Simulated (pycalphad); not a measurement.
Computed with pycalphad from the COST 507 light-alloy database (1999), at 1 atm. The data set is of 1999 and partly superseded.

Molar enthalpy of Cu-96.3Al (at.%) in equilibrium (SER reference):

```
T (K)  H (kJ/mol)            phases
-----  ----------  ----------------
2050        62.70            liquid
1950        59.56            liquid
1850        56.41            liquid
1750        53.27            liquid
1650        50.13            liquid
1550        46.99            liquid
1450        43.85            liquid
1350        40.71            liquid
1250        37.57            liquid
1150        34.44            liquid
1050        31.31            liquid
1000        29.74            liquid
950         28.17            liquid
850         16.30      fcc + liquid
800         12.71  fcc + ALCU_THETA
750         10.95  fcc + ALCU_THETA
650          7.77  fcc + ALCU_THETA
550          4.85  fcc + ALCU_THETA
```

Cooling from 950 K to 800 K, across the freezing range, releases 15.5 kJ/mol, or 546 J/g. The slope is 31 J/(mol K) in the liquid and 35 J/(mol K) just below the solidus, where it includes any heat of precipitation. Liquidus 911 K, solidus 821 K. Changes were sought between steps of 50 K, so a narrower field can be missed.

Database names, with the compositions (at.%) that they take in these runs: ALCU_THETA: Al 67 Cu 32.
